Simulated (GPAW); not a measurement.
# Screening of a field by Mg/Ag(110), part 2 of 2

How does Mg/Ag(110) screen a perpendicular field?

GPAW 26.7.0; GPAW, PAW setups; slab in vacuum, relaxation (the session's first sound run).

So far, dipole along the normal (e·Å): step 2 (relaxation) 0.0505; step 3 (the slab's potential) 0.0503; step 4 (field on) -0.0898; step 5 (In a field) -0.0195.

## 8. Field on

Input file run.py:

```python
import json
import numpy as np
from ase import Atoms
from gpaw import GPAW, PW
from gpaw.external import ConstantElectricField

slab = Atoms(
    ['Ag', 'Ag', 'Ag', 'Ag', 'Ag', 'Mg'],
    positions=[
        [0.00000, 0.00000, 9.00000],
        [2.04500, 1.44603, 10.44603],
        [0.00000, 0.00000, 11.89207],
        [2.04500, 1.44603, 13.38281],
        [0.00000, 0.00000, 14.97973],
        [2.04500, 1.44603, 16.31533]],
    cell=[[4.09, 0.0, 0.0], [0.0, 2.89207, 0.0], [0.0, 0.0, 25.44093]],
    pbc=[True, True, False])

slab.calc = GPAW(mode=PW(400), xc='PBE', kpts={'size': (8, 11, 1), 'gamma': True},
                 occupations={'name': 'fermi-dirac', 'width': 0.1}, nbands='200%',
                 convergence={'density': 1e-05}, maxiter=200,
                 poissonsolver={'dipolelayer': 'xy'},
                 external=ConstantElectricField(0.1, [0, 0, 1]),
                 symmetry={'tolerance': 1e-3}, txt='slab.txt')
result = {}
energy = slab.get_potential_energy()
fermi = slab.calc.get_fermi_level()
v = slab.calc.get_electrostatic_potential().mean((0, 1)) - fermi
n = slab.calc.get_pseudo_density().mean((0, 1))
L = slab.cell[2, 2]
z = np.arange(len(v)) * L / len(v)
low, high = slab.positions[:, 2].min(), slab.positions[:, 2].max()
below, above = np.interp([low - 6.8, high + 6.8], z, v)
slopes = [np.interp(x, z, np.gradient(v, z)) for x in (low - 6.8, high + 6.8)]
eps = np.array([[slab.calc.get_eigenvalues(k, s) for k in range(len(slab.calc.get_ibz_k_points()))]
                for s in range(slab.calc.get_number_of_spins())]) - fermi
top, bottom = eps[eps < 0].max(), eps[eps > 0].min()
dipole = slab.get_dipole_moment()[2]
print(f'energy {energy:.4f} eV, Fermi level {fermi:.4f} eV, dipole {dipole:.5f} e A')
print(f'potential 6.8 A off the faces, from the Fermi level: lower {below:.4f} eV, upper {above:.4f} eV')
print(f'slope of the potential there: lower {slopes[0]:.5f}, upper {slopes[1]:.5f} eV/A')
print(f'nearest levels on the mesh: {top:.4f} and {bottom:.4f} eV')
print('magnetic moment', round(slab.get_magnetic_moment(), 3))
result.update(energy=energy, fermi=fermi, dipole=dipole, below=below, above=above, slopes=slopes, edges=[top, bottom],
              z=z.tolist(), v=v.tolist(), n=n.tolist(), positions=slab.positions.tolist(),
              forces=slab.get_forces(apply_constraint=False).tolist(), moments=slab.get_magnetic_moments().tolist())
json.dump(result, open('result.json', 'w'))
```

Run with:

```sh
OMP_NUM_THREADS=1 OPENBLAS_NUM_THREADS=1 python run.py
```

The program printed:

```text
energy -14.7307 eV, Fermi level 0.1920 eV, dipole 0.12005 e A
potential 6.8 A off the faces, from the Fermi level: lower 4.7591 eV, upper 2.9226 eV
slope of the potential there: lower -0.00008, upper 0.00012 eV/A
nearest levels on the mesh: -0.0076 and 0.0023 eV
magnetic moment 0.0
```

Elapsed: 11 min, on 1 thread of Arm Neoverse V2, shared host; peak memory 0.67 GiB.

The electrostatic potential energy of an electron (without an applied field's), less the Fermi level, planar mean oscillates, so the rows of the table below give means over windows of 0.5 Å about each position, cut where the curve ends. Its maxima inside the range that stand out by 2 % of the span (Å: eV): 2.23: 4.76, 9.75: -4.25, 11.13: -4.59, 12.61: -4.19, 14.20: -3.30, 15.79: -5.48. Its minima: 9.01: -11.0, 10.49: -11.6, 11.87: -11.8, 13.36: -11.8, 15.05: -12.7, 16.32: -7.41.

The electrostatic potential energy of an electron (without an applied field's), less the Fermi level, planar mean by z; means over each step:

```tsv
z (Å)	electrostatic potential energy of an electron (without an applied field's), less the Fermi level, planar mean (eV)
0.0	4.18
0.5	4.71
1.0	4.76
1.5	4.76
2.0	4.76
2.5	4.76
3.0	4.76
3.5	4.76
4.0	4.76
4.5	4.76
5.0	4.76
5.5	4.75
6.0	4.74
6.5	4.70
7.0	4.56
7.5	4.10
8.0	2.35
8.5	-3.71
9.0	-10.1
9.5	-6.05
10.0	-6.80
10.5	-10.7
11.0	-5.96
11.5	-7.70
12.0	-10.6
12.5	-5.37
13.0	-7.74
13.5	-10.6
14.0	-4.71
14.5	-6.47
15.0	-11.9
15.5	-7.57
16.0	-6.34
16.5	-6.11
17.0	-1.55
17.5	1.14
18.0	2.27
18.5	2.70
19.0	2.85
19.5	2.90
20.0	2.91
20.5	2.92
21.0	2.92
21.5	2.92
22.0	2.92
22.5	2.92
23.0	2.92
23.5	2.92
24.0	2.92
24.5	2.92
25.0	3.02
```

The dipole is now 0.120 e Å, against 0.050 in the run without a field.

## 9. In a field

Edit run.py of step 8 so:

```diff
@@ -22,3 +22,3 @@
                  poissonsolver={'dipolelayer': 'xy'},
-                 external=ConstantElectricField(0.1, [0, 0, 1]),
+                 external=ConstantElectricField(0.2, [0, 0, 1]),
                  symmetry={'tolerance': 1e-3}, txt='slab.txt')
```

The program printed:

```text
energy -14.7462 eV, Fermi level 0.1993 eV, dipole 0.18987 e A
potential 6.8 A off the faces, from the Fermi level: lower 5.2815 eV, upper 2.3770 eV
slope of the potential there: lower -0.00011, upper 0.00014 eV/A
nearest levels on the mesh: -0.0057 and 0.0021 eV
magnetic moment 0.0
```

It took 10 min on 1 thread; peak memory 0.67 GiB.

The dipole is now 0.190 e Å, against 0.050 in the run without a field.

## 10. Field on

Edit run.py of step 9 so:

```diff
@@ -22,3 +22,3 @@
                  poissonsolver={'dipolelayer': 'xy'},
-                 external=ConstantElectricField(0.2, [0, 0, 1]),
+                 external=ConstantElectricField(0.3, [0, 0, 1]),
                  symmetry={'tolerance': 1e-3}, txt='slab.txt')
```

The program printed:

```text
energy -14.7687 eV, Fermi level 0.2048 eV, dipole 0.25945 e A
potential 6.8 A off the faces, from the Fermi level: lower 5.8057 eV, upper 1.8367 eV
slope of the potential there: lower -0.00019, upper 0.00017 eV/A
nearest levels on the mesh: -0.0037 and 0.0017 eV
magnetic moment 0.0
```

Run time: 11 min. Hardware: 1 thread; peak memory 0.67 GiB.

The electrostatic potential energy of an electron (without an applied field's), less the Fermi level, planar mean oscillates, so the rows of the table below give means over windows of 1 Å about each position, cut where the curve ends. Its maxima inside the range that stand out by 2 % of the span (Å: eV): 2.0: 5.81, 9.8: -3.66, 11.1: -4.27, 12.6: -4.18, 14.2: -3.60, 15.8: -6.10. Its minima: 9.0: -10.3, 10.5: -11.1, 11.9: -11.6, 13.4: -11.9, 15.1: -13.1, 16.3: -8.14.

Table of electrostatic potential energy of an electron (without an applied field's), less the Fermi level, planar mean by z; means over each step:

z (Å), electrostatic potential energy of an electron (without an applied field's), less the Fermi level, planar mean (eV) and a bar from the least value:
```
        0        5.1 #############################
        1        5.8 ##############################
        2        5.8 ##############################
        3        5.8 ##############################
        4        5.8 ##############################
        5        5.8 ##############################
        6        5.8 ##############################
        7        5.5 ##############################
        8        2.7 ########################
        9       -7.6 ######
       10       -6.8 #######
       11       -6.7 #######
       12       -9.1 ###
       13       -7.9 #####
       14       -6.2 ########
       15      -10.7 
       16       -7.1 #######
       17       -2.8 ##############
       18        1.2 ######################
       19        1.8 #######################
       20        1.8 #######################
       21        1.8 #######################
       22        1.8 #######################
       23        1.8 #######################
       24        1.8 #######################
       25        2.1 #######################
```

The dipole is now 0.259 e Å, against 0.050 in the run without a field.

## 11. The series

The members are put on one axis.

This step: induced dipole against applied field (GPAW 26.7.0).

Dipole along the normal against field:

```tsv
field (V/Å)	dipole along the normal (e·Å)
-0.200	-0.0898
-0.100	-0.0195
-0.050	0.0153
0.000	0.0503
0.050	0.0852
0.100	0.120
0.200	0.190
0.300	0.259
```

## 12. A changed run

One more run, with changed settings.

This step: GPAW, PAW setups; slab in vacuum (GPAW 26.7.0).

Edit run.py of step 10 so:

```diff
@@ -4,3 +4,2 @@
 from gpaw import GPAW, PW
-from gpaw.external import ConstantElectricField
 
@@ -18,7 +17,6 @@
 
-slab.calc = GPAW(mode=PW(400), xc='PBE', kpts={'size': (8, 11, 1), 'gamma': True},
+slab.calc = GPAW(mode=PW(400), xc='pbe96', kpts={'size': (8, 11, 1), 'gamma': True},
                  occupations={'name': 'fermi-dirac', 'width': 0.1}, nbands='200%',
-                 convergence={'density': 1e-05}, maxiter=200,
+                 convergence={'density': 1e-05}, maxiter=75,
                  poissonsolver={'dipolelayer': 'xy'},
-                 external=ConstantElectricField(0.3, [0, 0, 1]),
                  symmetry={'tolerance': 1e-3}, txt='slab.txt')
```

The program printed:

```text
NameError: Unknown functional: pbe96.
```

Elapsed: 0.64 s, on 1 thread; peak memory 0.1 GiB.

The run ended with an error.

The program's message: “NameError: Unknown functional: pbe96.”

The change that led to it: xc = "pbe96".

## 13. Results

| Property | Result |
| --- | --- |
| work function, upper and lower face | 3.472 and 4.241 eV |
| dipole along the normal | 0.0503 e Å |
| induced dipole per field | 0.698 e Å per V/Å |
| out-of-plane polarisability per area, α/(ε0 A) | 10.7 Å |

**Reading.** The field induces 0.698 e Å per V/Å, a polarisable thickness α/(ε0 A) of 10.7 Å beside 7.32 Å between the outermost nuclei. A perfect conductor would give the distance between its two image planes; a dielectric of thickness t gives t(1 - 1/ε). The two faces differ by 0.77 eV, the step that the slab's dipole makes (e p/(ε0 A) gives 0.77 eV), so the dipole layer is needed. The induced dipole is linear in the field over this range. The cell of 11.8 Å² holds one Mg, started on one chosen site; other sites and coverages weren't tried. The in-plane lattice was kept as typed, which isn't the functional's own and leaves some strain; spin-orbit coupling and temperature are left out.

[Logs are printed without paths, hosts, clocks, repeated set-up lines and the standing remarks that a program may print on its own settings, such as how far it seeks lower states.]

[Hosts, paths, dates, database ids (printed as entryN), source tags and the programs' standing remarks are cut or masked in the printed files.]
